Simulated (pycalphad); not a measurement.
# Phase fractions of Mg-0.2Cu-3Al (at.%)

CALPHAD calculation (pycalphad, COST 507 light-alloy database (1999)), 1 atm. The data set is of 1999 and partly superseded. Phase fractions are per mole of atoms. Diffusion is slow at the low end, where real alloys seldom reach equilibrium.

```
T (K)  LIQUID  HCP_A3  LAVES_C15  LAVES_C36  QPHASE    TAU  ALMG_GAMMA
-----  ------  ------  ---------  ---------  ------  -----  ----------
910     1.000       -          -          -       -      -           -
870     0.155   0.845          -          -       -      -           -
830     0.045   0.955          -          -       -      -           -
790     0.024   0.976          -          -       -      -           -
750         -   0.995      0.005          -       -      -           -
710         -   0.994          -      0.006       -      -           -
670         -   0.994          -      0.006       -      -           -
630         -   0.993          -      0.007       -      -           -
590         -   0.989          -          -   0.011      -           -
550         -   0.989          -          -   0.011      -           -
510         -   0.989          -          -   0.011      -           -
470         -   0.982          -          -       -  0.018           -
430         -     ___          -          -       -  0.020         ___
390         -   0.959          -          -       -  0.020       0.022
350         -   0.947          -          -       -  0.020       0.033
```

Some entries are withheld; supply them.


- 430, HCP_A3: 0.974
- 430, ALMG_GAMMA: 0.006

Database names, with the compositions (at.%) that they take in these runs: LAVES_C15: Cu 36 Mg 34 Al 30; LAVES_C36: Al 34-37 Mg 33 Cu 30-32; QPHASE: Al 44 Mg 37 Cu 19; TAU: Al 48-50 Mg 40 Cu 10-12; ALMG_GAMMA: Mg 59 Al 41. HCP_A3 is hcp.
